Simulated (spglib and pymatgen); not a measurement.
Simulated powder pattern, Cu Kα, λ = 1.54184 Å (kinematic, ideal powder, no thermal factors, no anomalous dispersion; the 14 strongest lines at most, above 1 %, up to 2θ = 90°):

```
2θ (°)  I/Imax (%)
------  ----------
26.56          6.8
33.61           48
37.92           50
40.32          100
44.07           27
49.60          6.2
52.20           11
54.71          5.2
56.54          5.6
65.76           14
68.50           44
70.11           16
82.59           21
87.14          5.4
```

Question: To which candidate does the pattern belong?
(A) Ta4Ni2C, Fd-3m, origin choice 1 (No. 227), a = b = c = 11.6237 Å, α = β = γ = 90.00°
(B) Ta2NiO6, P4₂/mnm (No. 136), a = b = 4.7301 Å, c = 9.0947 Å, α = β = γ = 90.00°
(C) Ta(NiTe)2, Pnma (No. 62), a = 6.4713 Å, b = 3.5765 Å, c = 18.0238 Å, α = β = γ = 90.00°
(D) Ta2Ni3Se8, Pbam (No. 55), a = 10.7300 Å, b = 14.9368 Å, c = 3.4735 Å, α = β = γ = 90.00°

Answer: A, Ta4Ni2C, Fd-3m, origin choice 1 (No. 227), a = b = c = 11.6237 Å, α = β = γ = 90.00°

Other candidates: Ta2NiO6, DFT-relaxed, Materials Project mp-32308; Ta(NiTe)2, DFT-relaxed, Materials Project mp-28667; Ta2Ni3Se8, DFT-relaxed, Materials Project mp-541509.

Structure: Materials Project mp-867754, relaxed with DFT. Analysis: spglib and pymatgen, 0.01 Å.
